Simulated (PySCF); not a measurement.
Gas-phase reaction: 2 BF3 + F2 + H2 + 2 HBO2 = 4 BF2OH

Energies from PySCF, thermal terms from the rigid-rotor harmonic-oscillator model, ideal gas at 1 bar. † marks an energy on the PBE0/def2-TZVP geometry and frequencies; other levels use their own. MP2 and CCSD(T) freeze the core. 6-31G* has spherical d functions here. All species are closed-shell singlets. B3LYP is the form with VWN-RPA correlation. BF2OH: computed as isolated molecules; such fragments, hydroxides, amides, oligomers or adducts are transient or little studied in the gas. MP2 isn't extrapolated to the basis-set limit. CCSD(T) isn't extrapolated to the basis-set limit.

```
level               ΔH°(298 K), kJ
------------------  --------------
B3LYP/def2-TZVP†              -973
CCSD(T)/def2-SVP†              [?]
HF/6-31G*                      [?]
HF/def2-TZVP†                  [?]
M06-2X/def2-TZVP†            -1046
MP2/def2-TZVPP†              -1029
PBE/def2-SVP                  -974
PBE0/def2-QZVP†              -1025
PBE0/def2-TZVP               -1019
ωB97X-V/def2-TZVP†             [?]
```

Some entries are withheld; supply them.


- CCSD(T)/def2-SVP†, ΔH°(298 K), kJ: -995
- HF/6-31G*, ΔH°(298 K), kJ: -1057
- HF/def2-TZVP†, ΔH°(298 K), kJ: -1084
- ωB97X-V/def2-TZVP†, ΔH°(298 K), kJ: -1012
